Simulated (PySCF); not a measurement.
Gas-phase reaction: 4 CHF + 2 H = CF₄ + C₃H₆ (propylene)

Method: PySCF energies plus ideal-gas RRHO corrections (1 bar). † marks an energy on the PBE0/def2-TZVP geometry and frequencies. CCSD(T) freezes the core. Open shells (unrestricted): H (multiplicity 2); the rest are closed-shell singlets. B3LYP is the form with VWN-RPA correlation. CHF: computed as isolated molecules; such fragments, hydroxides, amides, oligomers or adducts are transient or little studied in the gas. CCSD(T) isn't extrapolated to the basis-set limit; its ΔH°(298 K) is -1937.4 kJ in def2-SVP and -1915.6 kJ in def2-TZVPP. The harmonic model lacks anharmonicity and excited electronic states, which grow with temperature; levels with a mode under 35 cm⁻¹ are left out. Internal rotation in C₃H₆ (propylene) is treated as a harmonic vibration of one conformer, which makes the entropy rough.

ΔH° and ΔS° at 298 K: B3LYP/def2-TZVP† -1910 kJ, -596 J/K; BLYP/def2-TZVP† -1846 kJ, -596 J/K; CCSD(T)/def2-SVP† -1937 kJ, -596 J/K.

Problem. With the heat capacities included, give log10 K (1 bar) at 500, 800, 1400, 1600, 1800 K from B3LYP/def2-TZVP†, BLYP/def2-TZVP†, CCSD(T)/def2-SVP†.

Solution. 
| T (K) | B3LYP/def2-TZVP† | BLYP/def2-TZVP† | CCSD(T)/def2-SVP† |
|---|---|---|---|
| 500 | 168.2 | 161.5 | 171.0 |
| 800 | 93.0 | 88.8 | 94.7 |
| 1400 | 39.3 | 36.9 | 40.3 |
| 1600 | 30.4 | 28.3 | 31.3 |
| 1800 | 23.5 | 21.6 | 24.3 |
